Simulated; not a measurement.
An input for the program (LiH (Fm-3m)):

```yaml
crystal:
  lattice:
    - [0.0, 2.03675, 2.03675]
    - [2.03675, 0.0, 2.03675]
    - [2.03675, 2.03675, 0.0]
  atoms:
    - { symbol: Li, position: [0.0, 0.0, 0.0] }
    - { symbol: H, position: [0.5, 0.5, 0.5] }
kpoints:
  mp_grid: { grid: [8, 8, 8] }
hamiltonian:
  xc: pbe
scf:
  occupations: { method: fixed }
gw:
  n_empty_bands: 27
  ecut_chi: 150
  qp_bands: [v1, c1]
  qp_kpoints: []
  bse:
    transition_bands: [v2, c2]
    qp_source: scissors
    spin: both
    broadening: 0.15
    e_max: 11
    de: 0.1
    n_excitons: 12
    scissors: 1.867
```

The database entry behind the starting cell differs from later determinations by our own check (the deuteride, about 0.2 % short), so it need not match the best structure at ambient conditions.

```sh
dft run input.yaml --threads 3 --pin off --max-ram 92160MiB --backend cuda --events-out ev --progress --plain --runs-dir out --devices 1 --max-vram 13GiB  # rebuilt from the run's record
```

How long will it take on 1 × NVIDIA H100 80GB HBM3 (shared by 6 runs) with 3 threads of AMD EPYC 7R13 (Zen 3), shared host, and how much memory?

It took 17 s; on shared hardware allow 8.7 s to 35 s. Peak host memory was 0.97 GiB. The sizes that set the cost: 331 plane waves a state, 29 irreducible k points, 29 bands summed, 65 plane waves in the screening, 2094 rows in the electron-hole matrix and 6 SCF cycles.

The kernel grows as the square of the matrix size, and full diagonalisation as its cube.

[Paths, hosts, dates, memory and timing lines, banners, echoed tables and standing remarks are left out of the program output.]

[Logs are printed without paths, hosts, clocks, repeated set-up lines and the standing remarks that a program may print on its own settings, such as how far it seeks lower states.]

[Runs of the session that timed out or met a known fault of the program may be left out.]

[Cells called generated may have been cut or substituted from an entry of the Crystallography Open Database or the Materials Project.]

[Hosts, paths, dates, database ids (printed as entryN), source tags and the programs' standing remarks are cut or masked in the printed files.]
